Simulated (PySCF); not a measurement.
Gas-phase reaction: 3 AlCl₂NH₂ ⇌ AlHCl₂ + AlCl₃.NH₃ + AlH₂Cl + N₂

Energies from PySCF (xtb for GFN2), thermal terms from the rigid-rotor harmonic-oscillator model, ideal gas at 1 bar. † marks an energy on the PBE0/def2-TZVP geometry and frequencies; other levels use their own. CCSD(T) freezes the core. 6-31G* has spherical d functions here. All species are closed-shell singlets. B3LYP is the form with VWN-RPA correlation. Adducts (AlCl₃.NH₃) have no counterpoise correction, and HF, PBE, BLYP, B3LYP and PBE0 lack dispersion. AlCl₂NH₂, AlHCl₂, AlH₂Cl: computed as isolated molecules; such fragments, hydroxides, amides, oligomers or adducts are transient or little studied in the gas. CCSD(T) isn't extrapolated to the basis-set limit. The harmonic model lacks anharmonicity and excited electronic states, which grow with temperature; levels with a mode under 35 cm⁻¹ are left out. Soft modes under 120 cm⁻¹ make the harmonic entropy rough for AlCl₃.NH₃.

ΔH° and ΔS° at 298 K: B3LYP/6-31G* 145 kJ, 140 J/K; B3LYP/def2-TZVP† 200 kJ, 137 J/K; CCSD(T)/def2-SVP† 121 kJ, 137 J/K; GFN2-xTB 283 kJ, 135 J/K; PBE0/def2-QZVP† 234 kJ, 137 J/K; PBE0/def2-TZVP 221 kJ, 137 J/K.

### Question
With the heat capacities included, give log10 K (1 bar) at 500, 800, 1400, 1600, 2000 K from B3LYP/6-31G*, B3LYP/def2-TZVP†, CCSD(T)/def2-SVP†, GFN2-xTB, PBE0/def2-QZVP†, PBE0/def2-TZVP.

### Answer
```json
[
 {"T (K)": "500", "B3LYP/6-31G*": "-7.9", "B3LYP/def2-TZVP†": "-13.8", "CCSD(T)/def2-SVP†": "-5.6", "GFN2-xTB": "-22.6", "PBE0/def2-QZVP†": "-17.4", "PBE0/def2-TZVP": "-15.9"},
 {"T (K)": "800", "B3LYP/6-31G*": "-2.4", "B3LYP/def2-TZVP†": "-6.1", "CCSD(T)/def2-SVP†": "-0.9", "GFN2-xTB": "-11.6", "PBE0/def2-QZVP†": "-8.3", "PBE0/def2-TZVP": "-7.4"},
 {"T (K)": "1400", "B3LYP/6-31G*": "1.5", "B3LYP/def2-TZVP†": "-0.6", "CCSD(T)/def2-SVP†": "2.3", "GFN2-xTB": "-3.8", "PBE0/def2-QZVP†": "-1.9", "PBE0/def2-TZVP": "-1.4"},
 {"T (K)": "1600", "B3LYP/6-31G*": "2.2", "B3LYP/def2-TZVP†": "0.3", "CCSD(T)/def2-SVP†": "2.8", "GFN2-xTB": "-2.5", "PBE0/def2-QZVP†": "-0.9", "PBE0/def2-TZVP": "-0.4"},
 {"T (K)": "2000", "B3LYP/6-31G*": "3.1", "B3LYP/def2-TZVP†": "1.5", "CCSD(T)/def2-SVP†": "3.6", "GFN2-xTB": "-0.7", "PBE0/def2-QZVP†": "0.6", "PBE0/def2-TZVP": "1.0"}
]
```
